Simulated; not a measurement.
H₄O₄Zr, singlet, geometry from GFN2-xTB (such geometries of metal compounds can be far from the true shape) (core potentials on Zr); HF/def2-SVP.

The program was given this input:
Input for the program:
```yaml
crystal:
  periodic: [false, false, false]
  atoms:
    - {symbol: Zr, position_ang: [-0.00000000, -0.00000000, 0.00000000]}
    - {symbol: O, position_ang: [1.49781484, -0.63284109, -0.96548541]}
    - {symbol: H, position_ang: [2.39183933, -0.49139862, -0.62499153]}
    - {symbol: O, position_ang: [0.63401573, 0.49374622, 1.71182298]}
    - {symbol: H, position_ang: [0.34326128, 1.32148020, 2.11868926]}
    - {symbol: O, position_ang: [-0.84944259, 1.52865003, -0.71956625]}
    - {symbol: H, position_ang: [-1.70113362, 1.44569663, -1.17008037]}
    - {symbol: O, position_ang: [-1.28238799, -1.38955517, -0.02677132]}
    - {symbol: H, position_ang: [-1.03396699, -2.27577821, -0.32361737]}
basis:
  gaussian:
    orbitals: def2-SVP
hamiltonian:
  xc: hf
```

It wrote (shortened):

```
Functional definition: HF
1322 factors; their error is unknown
mean field evaluation 1: about -9468.7398 eV, gradient 7.0e1 eV
mean field evaluation 2: about -9473.2677 eV, gradient 4.9e1 eV
mean field evaluation 4: about -9477.3883 eV, gradient 8.1e-1 eV
mean field evaluation 8: about -9477.6620 eV, gradient 3.2e-1 eV
mean field -9477.66223289 eV, -348.2976628687 hartree, gradient 1.7e-5 eV, S^2 0.000000; 0 other end points of the search recorded, 0 dependent functions left out
reference -9477.66223289 eV, -348.2976628687 hartree; 24, 24 occupied and 83, 83 virtual orbitals, 1322 factors
Total energy: -9477.66223289 eV, -348.2976628687 hartree
```
